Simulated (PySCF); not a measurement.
Gas-phase reaction: WOF4 + 3 O2 ⇌ WO3 + 4 FO

Energies from PySCF, thermal terms from the rigid-rotor harmonic-oscillator model, ideal gas at 1 bar. † marks an energy on the PBE0/def2-TZVP geometry and frequencies; other levels use their own. MP2 and CCSD(T) freeze the core. Open shells (unrestricted): O2 (multiplicity 3), FO (multiplicity 2, electronic degeneracy 4); the rest are closed-shell singlets. Spin-orbit splitting is ignored; it lowers the true energy and changes the entropy of FO. W: scalar-relativistic def2 core potential, no spin-orbit coupling. MP2 isn't extrapolated to the basis-set limit; its ΔH°(298 K) is 1651.9 kJ in def2-SVP and 1613.3 kJ in def2-TZVPP. CCSD(T) isn't extrapolated to the basis-set limit; its ΔH°(298 K) is 1559.5 kJ in def2-SVP and 1532.5 kJ in def2-TZVPP. The harmonic model lacks anharmonicity and excited electronic states, which grow with temperature; levels with a mode under 35 cm⁻¹ are left out. Soft modes under 120 cm⁻¹ make the harmonic entropy rough for WOF4. Warning, large T1 diagnostic: WO3, WOF4 (CCSD(T)/def2-SVP†).

```json
[
 {"level": "BLYP/def2-TZVP†", "ΔE electronic, kJ": "1476", "ΔH°(298 K), kJ": "1465", "ΔS°(298 K), J/K": "201", "ΔG°(1400 K), kJ": "1193"},
 {"level": "CCSD(T)/def2-SVP†", "ΔE electronic, kJ": "1570", "ΔH°(298 K), kJ": "1559", "ΔS°(298 K), J/K": "201", "ΔG°(1400 K), kJ": "1288"},
 {"level": "HF/def2-TZVP†", "ΔE electronic, kJ": "1574", "ΔH°(298 K), kJ": "1563", "ΔS°(298 K), J/K": "201", "ΔG°(1400 K), kJ": "1291"},
 {"level": "M06-2X/def2-TZVP†", "ΔE electronic, kJ": "1600", "ΔH°(298 K), kJ": "1589", "ΔS°(298 K), J/K": "201", "ΔG°(1400 K), kJ": "1317"},
 {"level": "MP2/def2-SVP†", "ΔE electronic, kJ": "1663", "ΔH°(298 K), kJ": "1652", "ΔS°(298 K), J/K": "201", "ΔG°(1400 K), kJ": "1380"},
 {"level": "MP2/def2-TZVPP†", "ΔE electronic, kJ": "1624", "ΔH°(298 K), kJ": "1613", "ΔS°(298 K), J/K": "201", "ΔG°(1400 K), kJ": "1342"},
 {"level": "PBE/def2-SVP", "ΔE electronic, kJ": "1564", "ΔH°(298 K), kJ": "1553", "ΔS°(298 K), J/K": "198", "ΔG°(1400 K), kJ": "1285"},
 {"level": "PBE0/def2-TZVP", "ΔE electronic, kJ": "1559", "ΔH°(298 K), kJ": "1548", "ΔS°(298 K), J/K": "201", "ΔG°(1400 K), kJ": "1277"},
 {"level": "r2SCAN/def2-TZVP†", "ΔE electronic, kJ": "1586", "ΔH°(298 K), kJ": "1575", "ΔS°(298 K), J/K": "201", "ΔG°(1400 K), kJ": "1303"},
 {"level": "ωB97X-V/def2-TZVP†", "ΔE electronic, kJ": "1586", "ΔH°(298 K), kJ": "1574", "ΔS°(298 K), J/K": "201", "ΔG°(1400 K), kJ": "1303"}
]
```
ΔH° is lowest at BLYP/def2-TZVP† and highest at MP2/def2-SVP†. No reference value is set beside these.
